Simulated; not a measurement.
Input (CCSD(T)/def2-SVPD):

Input for the program:
```yaml
crystal:
  periodic: [false, false, false]
  atoms:
    - {symbol: Au, position_ang: [-0.00126760, -0.00826380, -0.73958970]}
    - {symbol: Au, position_ang: [2.35265535, 0.00544869, 0.36574894]}
    - {symbol: Au, position_ang: [-2.35138774, 0.00281510, 0.37384076]}
basis:
  gaussian:
    orbitals: def2-SVPD
magnetization: {spin_polarized: true, initial_magnetization: 1}
correlation: {method: ccsd_t, electrons: outside_noble_gas}
output: {forces: true}
```

End of the output:

```
mean field evaluation 1: about -11001.7757 eV, gradient 2.2e1 eV
mean field evaluation 2: about -11001.7869 eV, gradient 2.2e1 eV
mean field evaluation 4: about -11003.8710 eV, gradient 1.6e0 eV
mean field evaluation 8: about -11003.9384 eV, gradient 1.8e-1 eV
mean field evaluation 16: about -11000.6377 eV, gradient 3.8e0 eV
mean field evaluation 32: about -11000.6595 eV, gradient 2.3e0 eV
mean field evaluation 64: about -11001.8829 eV, gradient 1.5e-1 eV
mean field evaluation 96: about -11001.8693 eV, gradient 3.1e-2 eV
mean field evaluation 128: about -11001.0958 eV, gradient 2.6e-4 eV
mean field evaluation 160: about -11001.8697 eV, gradient 5.6e-4 eV
mean field -11003.94021473 eV, -404.3873441527 hartree, gradient 2.8e-6 eV, S^2 0.841903; 6 other end points of the search recorded, 0 dependent functions left out
determinant -11003.94021473 eV, -404.3873441527 hartree, with singles and doubles -11025.38314170 eV, -405.1753571842 hartree
determinant -11001.88917037 eV, -404.3119696629 hartree, with singles and doubles -11023.56824010 eV, -405.1086607809 hartree
determinant -11001.86965029 eV, -404.3112523131 hartree, with singles and doubles -11023.50818173 eV, -405.1064536763 hartree
determinant -11001.54285793 eV, -404.2992429153 hartree, with singles and doubles -11023.16492654 eV, -405.0938392809 hartree
determinant -11001.09575874 eV, -404.2828123232 hartree, with singles and doubles -11023.12218412 eV, -405.0922685257 hartree
12 core orbitals not correlated
reference -11003.94021473 eV, -404.3873441527 hartree; 17, 16 occupied and 76, 77 virtual orbitals, 981 factors
densities: 1.58 GiB planned
second order -22.95111319 eV of doubles, -0.00000000 eV of singles
coupled cluster: 1.07 GiB planned
cycle   1  -21.45051878 eV  change   -7.6e-3 eV  update   6.5e-3
cycle   2  -21.45172546 eV  change   -1.2e-3 eV  update   5.5e-3
cycle   3  -21.45314246 eV  change   -1.4e-3 eV  update   4.0e-3
cycle   4  -21.45666706 eV  change   -3.5e-3 eV  update   1.5e-3
cycle   5  -21.45794600 eV  change   -1.3e-3 eV  update   7.1e-4
cycle   6  -21.45763683 eV  change    3.1e-4 eV  update   2.9e-4
cycle   7  -21.45788142 eV  change   -2.4e-4 eV  update   1.7e-4
cycle   8  -21.45773894 eV  change    1.4e-4 eV  update   7.7e-5
cycle   9  -21.45760448 eV  change    1.3e-4 eV  update   3.2e-5
cycle  10  -21.45762906 eV  change   -2.5e-5 eV  update   1.6e-5
cycle  11  -21.45764634 eV  change   -1.7e-5 eV  update   8.3e-6
cycle  12  -21.45764199 eV  change    4.3e-6 eV  update   4.7e-6
cycle  13  -21.45764187 eV  change    1.2e-7 eV  update   2.9e-6
cycle  14  -21.45764248 eV  change   -6.1e-7 eV  update   1.5e-6
cycle  15  -21.45764155 eV  change    9.3e-7 eV  update   8.5e-7
cycle  16  -21.45764243 eV  change   -8.9e-7 eV  update   4.9e-7
coupled cluster: 1.09 GiB planned
perturbative correction -0.61738697 eV, -0.0226885527 hartree
the calculation of the forces begins
Total energy: -11026.01524413 eV, -405.1985865204 hartree
Atom 0 at    -0.001268    -0.008264    -0.739590 Å, force     0.000004     0.000027     0.002456 eV/Å
Atom 1 at     2.352655     0.005449     0.365749 Å, force    -0.006014    -0.000017    -0.001218 eV/Å
Atom 2 at    -2.351388     0.002815     0.373841 Å, force     0.006009    -0.000010    -0.001238 eV/Å
Dipole moment:     0.000177     0.001154     0.103313 e Å
```

The spin state was set by rule; other spins were not relaxed.
